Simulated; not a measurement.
One start relaxed at several levels (unnamed code in def2-TZVP; PBE unrestricted, r2SCAN unrestricted, B3LYP (VWN5) unrestricted, PBE0 unrestricted): Ga(Me)3(NH3), multiplicity 1.

```xyz
17

Ga    -0.2739     0.1622     0.1865
C      0.0596     2.1296    -0.0986
H      0.9052     2.3142    -0.7479
H      0.2466     2.6412     0.8695
H     -0.7953     2.5960    -0.5319
C      0.3912    -0.6750     1.9604
H      0.9028    -0.0421     2.5888
H      1.1058    -1.5266     1.8087
H     -0.4218    -1.0884     2.5475
C     -1.8476    -0.7858    -0.7078
H     -2.5844    -0.0115    -0.9858
H     -2.3609    -1.4801    -0.0655
H     -1.5490    -1.2905    -1.6429
N      1.3708    -0.6439    -1.1695
H      1.4835    -1.6438    -1.0071
H      2.2510    -0.1607    -0.9278
H      1.1166    -0.4949    -2.0764
```
Charge 0, spin multiplicity 1.

Bonds are judged by distance (1.2 times the sum of covalent radii, 1.32 for bridging hydrogen, 1.5 where pieces are held stiffly; atoms across a flat four-ring of two O, N, S or halogen bridges, and doubly bridged s-block atoms, are not joined).

| level | first stationary point | lowering from it (kcal/mol) | final structure | point group | C–Ga bonds (Å) | Ga–N bonds (Å) | C–H bonds (Å) | lowest mode (cm⁻¹) | rough cost (core-s, shared machine) |
|---|---|---|---|---|---|---|---|---|---|
| PBE | minimum | 0.0 | same bonds, four-coordinate with largest angles of 118° and 118° | C3v | 2.010 | 2.224 | 1.101 | 48 | 700 |
| r2SCAN | minimum | 0.0 | same bonds, four-coordinate with largest angles of 118° and 118° | C3v | 1.994 | 2.181 | 1.094 to 1.095 | 58 | 1000 |
| B3LYP (VWN5) | minimum | 0.0 | same bonds, four-coordinate with largest angles of 118° and 118° | C3v | 2.012 | 2.235 | 1.094 | 59 | 2000 |
| PBE0 | minimum | 0.0 | same bonds, four-coordinate with largest angles of 118° and 118° | C3v | … | … | 1.094 | 50 | 2000 |

**Question.** Estimate the withheld PBE0 entries.

**Answer.** 
- PBE0, C–Ga bonds (Å): 1.998
- PBE0, Ga–N bonds (Å): 2.192

No other multiplicity that converged ends lower. At the end point <S²> = 0.00.
